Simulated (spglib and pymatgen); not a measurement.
**VIr in Cmmm**

Space group Cmmm (No. 65); a = 7.159 Å, b = 7.745 Å, c = 3.960 Å, α = 90.00°, β = 90.00°, γ = 90.00°

```tsv
atom	site	symmetry	x	y	z
V	2a	mmm	0.0000	0.0000	0.0000
V	2b	mmm	0.0000	0.5000	0.0000
V	4j	m2m	0.5000	0.2851	0.5000
Ir	4e	..2/m	0.2500	0.2500	0.0000
Ir	4h	2mm	0.2229	0.5000	0.5000
```

Q: Expand the sites to the full conventional cell.

A: 16 atoms, in fractional coordinates:

```csv
atom,x,y,z
V,0.0000,0.0000,0.0000
V,0.5000,0.5000,0.0000
V,0.0000,0.5000,0.0000
V,0.5000,0.0000,0.0000
V,0.0000,0.2149,0.5000
V,0.0000,0.7851,0.5000
V,0.5000,0.2851,0.5000
V,0.5000,0.7149,0.5000
Ir,0.2500,0.2500,0.0000
Ir,0.2500,0.7500,0.0000
Ir,0.7500,0.2500,0.0000
Ir,0.7500,0.7500,0.0000
Ir,0.2229,0.5000,0.5000
Ir,0.2771,0.0000,0.5000
Ir,0.7229,0.0000,0.5000
Ir,0.7771,0.5000,0.5000
```

Coordinates from mp-1079131 of the Materials Project (computed, not measured). (spglib and pymatgen; tolerance 0.01 Å.)
